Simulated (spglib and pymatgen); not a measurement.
Here is the system:

```yaml
crystal:
  lattice:
    - [7.80256, 0.00000, 0.00000]
    - [-3.90128, 6.75722, 0.00000]
    - [0.00000, 0.00000, 3.61419]
  atoms:
    - { symbol: Hf, position: [0.61144, 0.00000, 0.50000] }
    - { symbol: Hf, position: [0.38856, 0.38856, 0.50000] }
    - { symbol: Hf, position: [0.00000, 0.61144, 0.50000] }
    - { symbol: Hf, position: [0.23339, 0.00000, 0.00000] }
    - { symbol: Hf, position: [0.76661, 0.76661, 0.00000] }
    - { symbol: Hf, position: [0.00000, 0.23339, 0.00000] }
    - { symbol: Co, position: [0.00000, 0.00000, 0.50000] }
    - { symbol: Bi, position: [0.33333, 0.66667, 0.00000] }
    - { symbol: Bi, position: [0.66667, 0.33333, 0.00000] }
```

Question: Find the space group, the conventional cell and the occupied Wyckoff positions.

Answer: Hexagonal, point group -6m2, Pearson symbol hP9; the primitive cell holds 9 atoms. Sites, in one of the equivalent choices of origin:

Space group P-62m (No. 189); a = 7.803 Å, b = 7.803 Å, c = 3.614 Å, α = 90.00°, β = 90.00°, γ = 120.00°

```csv
atom,site,symmetry,x,y,z
Hf,3g,m2m,0.3886,0.3886,0.5000
Hf,3f,m2m,0.0000,0.2334,0.0000
Co,1b,-62m,0.0000,0.0000,0.5000
Bi,2c,-6..,0.3333,0.6667,0.0000
```

Coordinates from mp-31383 of the Materials Project (computed, not measured). (spglib and pymatgen; tolerance 0.01 Å.)
